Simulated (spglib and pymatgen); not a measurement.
This cell was written in a non-standard basis with a shifted origin.

```cif
data_Al4Au4Yb4
_chemical_formula_sum 'Al4 Au4 Yb4'
_space_group_name_H-M_alt 'P 1'
_space_group_IT_number 1
_cell_length_a 7.92197
_cell_length_b 10.68728
_cell_length_c 11.59164
_cell_angle_alpha 157.218
_cell_angle_beta 46.889
_cell_angle_gamma 137.838
loop_
_space_group_symop_operation_xyz
  'x, y, z'
loop_
_atom_site_label
_atom_site_type_symbol
_atom_site_fract_x
_atom_site_fract_y
_atom_site_fract_z
_atom_site_occupancy
Al1 Al 0.45907 0.47329 0.75048 1
Al2 Al 0.74177 0.75599 0.25048 1
Al3 Al 0.62411 0.25599 0.25048 1
Al4 Al 0.34141 0.97329 0.75048 1
Au1 Au 0.44880 0.39364 0.25048 1
Au2 Au 0.19238 0.89364 0.25048 1
Au3 Au 0.63438 0.33564 0.75048 1
Au4 Au 0.89080 0.83564 0.75048 1
Yb1 Yb 0.24457 0.64206 0.25048 1
Yb2 Yb 0.18973 0.58722 0.75048 1
Yb3 Yb 0.89345 0.14206 0.25048 1
Yb4 Yb 0.83861 0.08722 0.75048 1
```

### Question
Find the space group, the conventional cell and the occupied Wyckoff positions.

### Answer
Orthorhombic, point group mmm, Pearson symbol oP12; the primitive cell holds 12 atoms. Sites, in one of the equivalent choices of origin:

Space group Pnma (No. 62); a = 7.1736 Å, b = 4.4887 Å, c = 7.9220 Å, α = 90.00°, β = 90.00°, γ = 90.00°

```
atom  site  symmetry       x       y       z
----  ----  --------  ------  ------  ------
Yb      4c       .m.  0.0274  0.2500  0.6756
Al      4c       .m.  0.1414  0.2500  0.0588
Au      4c       .m.  0.2790  0.2500  0.3718
```

Structure: Materials Project mp-12784, relaxed with DFT. Worked out with spglib and pymatgen to 0.01 Å.
